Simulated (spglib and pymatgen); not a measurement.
Simulated powder pattern, Cu Kα, λ = 1.54184 Å (kinematic, ideal powder, no thermal factors, no anomalous dispersion; the 14 strongest lines at most, above 1 %, up to 2θ = 90°):

| 2θ (°) | I/Imax (%) |
|---|---|
| 25.31 | 100 |
| 31.70 | 77 |
| 36.10 | 19 |
| 36.60 | 6.7 |
| 48.79 | 68 |
| 51.98 | 17 |
| 53.46 | 9.5 |
| 58.67 | 13 |
| 60.04 | 16 |
| 62.17 | 22 |
| 74.05 | 10 |
| 77.80 | 9.1 |
| 83.37 | 9.7 |
| 85.25 | 11 |

Problem. Which structure gives this pattern?
A) PdF2, P4₂/mnm (No. 136), a = b = 4.9760 Å, c = 3.4282 Å, α = β = γ = 90.00°
B) PdF3, R-3c, hexagonal axes (No. 167), a = b = 5.0125 Å, c = 14.1180 Å, α = β = 90.00°, γ = 120.00°
C) NaF, Fm-3m (No. 225), a = b = c = 4.5718 Å, α = β = γ = 90.00°
D) GePd5, C2/m (No. 12), a = 5.5414 Å, b = 7.7212 Å, c = 8.4933 Å, α = γ = 90.00°, β = 97.99°

Solution. A, PdF2, P4₂/mnm (No. 136), a = b = 4.9760 Å, c = 3.4282 Å, α = β = γ = 90.00°

Other candidates: GePd5, DFT-relaxed, Materials Project mp-1103057; NaF, DFT-relaxed, Materials Project mp-682; PdF3, DFT-relaxed, Materials Project mp-13679.

Coordinates from mp-1058 of the Materials Project (computed, not measured). (spglib and pymatgen; tolerance 0.01 Å.)
